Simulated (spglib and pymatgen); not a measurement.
Space group Fm-3m (No. 225); a = 8.521 Å, b = 8.521 Å, c = 8.521 Å, α = 90.00°, β = 90.00°, γ = 90.00°

| atom | site | symmetry | x | y | z |
|---|---|---|---|---|---|
| Ba | 8c | -43m | 0.2500 | 0.2500 | 0.2500 |
| Er | 4a | m-3m | 0.0000 | 0.0000 | 0.0000 |
| Nb | 4b | m-3m | 0.5000 | 0.5000 | 0.5000 |
| O | 24e | 4m.m | 0.0000 | 0.0000 | 0.2620 |

List the strongest reflections for neutron radiation (λ = 1.5401 Å).

Simulated powder pattern, neutron, λ = 1.5401 Å (kinematic, ideal powder, no thermal factors, coherent scattering alone; the 30 strongest lines at most, above 1 %, up to 2θ = 90°):

```csv
2θ (°),d (Å),I/Imax (%),hkl
20.83,4.261,27,(200)
29.62,3.013,19,(220)
36.49,2.460,41,(222)
42.38,2.130,94,(400)
46.40,1.955,2.3,(331)
47.68,1.905,22,(420)
52.56,1.739,13,(422)
56.01,1.640,3.5,(511)+(333)
61.49,1.506,100,(440)
65.67,1.420,17,(442)+(600)
69.72,1.347,10,(620)
73.66,1.285,37,(622)
77.53,1.230,48,(444)
80.39,1.193,4.0,(551)+(711)
81.34,1.182,12,(640)
85.11,1.139,15,(642)
87.92,1.109,6.2,(731)+(553)
```

The structure is the DFT-relaxed one (GGA, GGA+U or r2SCAN) of Materials Project entry mp-6653. Analysis: spglib and pymatgen, 0.01 Å.
